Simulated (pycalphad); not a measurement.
Source of the numbers: pycalphad with the COST 507 light-alloy database (1999); pressure 1 atm. These are 1990s assessments: newer ones move some temperatures and phases. Kinetics are ignored, which matters at the lower temperatures.

Molar enthalpy of Al-1.17Li-0.35Mg (at.%) in equilibrium (SER reference):

```json
[
 {"T (K)": "1100", "H (kJ/mol)": "33.80", "phases": "LIQUID"},
 {"T (K)": "1060", "H (kJ/mol)": "32.53", "phases": "LIQUID"},
 {"T (K)": "1020", "H (kJ/mol)": "31.26", "phases": "LIQUID"},
 {"T (K)": "980", "H (kJ/mol)": "30.00", "phases": "LIQUID"},
 {"T (K)": "960", "H (kJ/mol)": "29.36", "phases": "LIQUID"},
 {"T (K)": "940", "H (kJ/mol)": "28.73", "phases": "LIQUID"},
 {"T (K)": "920", "H (kJ/mol)": "17.43", "phases": "FCC_A1"},
 {"T (K)": "900", "H (kJ/mol)": "16.76", "phases": "FCC_A1"},
 {"T (K)": "860", "H (kJ/mol)": "15.46", "phases": "FCC_A1"},
 {"T (K)": "820", "H (kJ/mol)": "14.20", "phases": "FCC_A1"},
 {"T (K)": "780", "H (kJ/mol)": "12.97", "phases": "FCC_A1"},
 {"T (K)": "740", "H (kJ/mol)": "11.76", "phases": "FCC_A1"},
 {"T (K)": "700", "H (kJ/mol)": "10.58", "phases": "FCC_A1"},
 {"T (K)": "660", "H (kJ/mol)": "9.42", "phases": "FCC_A1"},
 {"T (K)": "620", "H (kJ/mol)": "8.27", "phases": "FCC_A1"},
 {"T (K)": "580", "H (kJ/mol)": "7.15", "phases": "FCC_A1"},
 {"T (K)": "540", "H (kJ/mol)": "6.04", "phases": "FCC_A1"},
 {"T (K)": "500", "H (kJ/mol)": "4.95", "phases": "FCC_A1"},
 {"T (K)": "460", "H (kJ/mol)": "3.88", "phases": "FCC_A1"},
 {"T (K)": "420", "H (kJ/mol)": "2.83", "phases": "FCC_A1"},
 {"T (K)": "380", "H (kJ/mol)": "1.73", "phases": "FCC_A1 + ALLI"}
]
```

Cooling from 940 K to 920 K, across the freezing range, releases 11.3 kJ/mol, or 423 J/g. The slope is 32 J/(mol K) in the liquid and 33 J/(mol K) just below the solidus, where it includes any heat of precipitation. Liquidus 932 K, solidus 929 K. Changes were sought between steps of 20 K, so a narrower field can be missed.

Database names, with the compositions (at.%) that they take in these runs: ALLI: Al 52 Li 47. FCC_A1 is fcc.
